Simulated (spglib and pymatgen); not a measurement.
Tl$_{3}$PbCl$_{5}$ structure problem

An unreduced description of a crystal follows.

```xyz
36
Lattice="8.4835 0.0000 14.8803 8.4835 8.4835 0.0000 0.0000 0.0000 14.8803" Properties=species:S:1:pos:R:3 pbc="T T T"
Cl     8.4753     8.0519     0.8968
Cl     7.0390     6.8447    12.3576
Cl     8.3336     4.1996    14.2727
Cl     5.9684     5.2940     9.1137
Cl    12.8409     8.1690    14.2296
Cl     4.5347     1.3763    19.7978
Cl     9.7283     1.4221    26.9373
Cl    11.7236     4.0214    21.7128
Cl    10.2118     2.6810    17.9496
Cl     6.9703     3.9290     5.3937
Cl    10.3289     6.7989    19.4972
Cl     5.6053     2.9271    16.5539
Cl    14.1813     6.6572    17.9928
Cl     4.6034     4.2921    12.8338
Cl    11.5361     5.3627    16.0777
Cl     5.8759     1.5638    10.5526
Cl     8.5211     2.8583    23.5178
Cl     7.2163     0.0520    21.6697
Cl     3.0984     0.1691     8.3370
Cl     9.8453     5.5400    10.5095
Pb     5.8454     2.4486     7.4412
Pb     7.4488     4.1690    11.1612
Pb     4.1249     4.0520     3.7211
Pb    14.2118     5.7724    14.8813
Tl    11.6303     8.3302    17.2443
Tl     6.9270     1.3525    13.7757
Tl     8.5448     5.2507    17.4958
Tl    11.0220     2.5546    29.5667
Tl    13.1302     6.8685    21.2158
Tl     3.0289     2.9703    10.0556
Tl     1.5672     1.4704     6.0841
Tl     9.0352     5.6664     7.2462
Tl    12.7145     7.3588    10.9663
Tl    10.0065     6.7506    13.5242
Tl     7.3427     0.8622    18.4064
Tl     8.4269     8.3743     9.8042
```

**Question.** Reduce this cell to its standard setting and name the space group.

**Answer.** Tetragonal, point group 4, Pearson symbol tP36; the primitive cell holds 36 atoms. Sites, in one of the equivalent choices of origin:

Space group P4₁ (No. 76); a = b = 8.4835 Å, c = 14.8803 Å, α = β = γ = 90.00°

| atom | site | symmetry | x | y | z |
|---|---|---|---|---|---|
| Tl | 4a | 1 | 0.0026 | 0.1888 | 0.3055 |
| Tl | 4a | 1 | 0.1749 | 0.3656 | 0.5724 |
| Tl | 4a | 1 | 0.6834 | 0.1171 | 0.1336 |
| Pb | 4a | 1 | 0.3041 | 0.4931 | 0.1467 |
| Cl | 4a | 1 | 0.1998 | 0.4895 | 0.3558 |
| Cl | 4a | 1 | 0.4786 | 0.3605 | 0.0091 |
| Cl | 4a | 1 | 0.1831 | 0.0354 | 0.4569 |
| Cl | 4a | 1 | 0.0216 | 0.3315 | 0.1029 |
| Cl | 4a | 1 | 0.3524 | 0.1777 | 0.2271 |

Structure: Materials Project mp-30519, relaxed with DFT. Worked out with spglib and pymatgen to 0.01 Å.
